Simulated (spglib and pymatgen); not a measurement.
**NbCrF$_{6}$: one structure**

The cell below is in an arbitrary setting: basis, origin, orientation and order of atoms are not standard.

```
CELL_PARAMETERS angstrom
     -2.88352     2.88352     4.35210
      0.00000     0.00000     8.70419
      2.88352     2.88352    -4.35210
ATOMIC_POSITIONS crystal
  Cr 0.16234 0.30627 0.38167
  F  0.16234 0.02950 0.38167
  F  0.65930 0.05779 0.38167
  F  0.16234 0.58304 0.38167
  F  0.16234 0.55475 0.87863
  F  0.66538 0.55475 0.38167
  F  0.16234 0.05779 0.88471
  Nb 0.16234 0.80627 0.38167
```

Problem. What is the symmetry of this crystal? Give space group, standard cell and sites.

Solution. Tetragonal, point group 4/mmm, Pearson symbol tI16; the primitive cell holds 8 atoms. Sites, in one of the equivalent choices of origin:

Space group I4/mmm (No. 139); a = 5.7671 Å, b = 5.7671 Å, c = 8.7042 Å, α = 90.00°, β = 90.00°, γ = 90.00°

```csv
atom,site,symmetry,x,y,z
Nb,2a,4/mmm,0.0000,0.0000,0.0000
Cr,2b,4/mmm,0.0000,0.0000,0.5000
F,4e,4mm,0.0000,0.0000,0.2232
F,8h,m.2m,0.2515,0.2515,0.0000
```

The structure is the DFT-relaxed one (GGA, GGA+U or r2SCAN) of Materials Project entry mp-28907. Analysis: spglib and pymatgen, 0.01 Å.
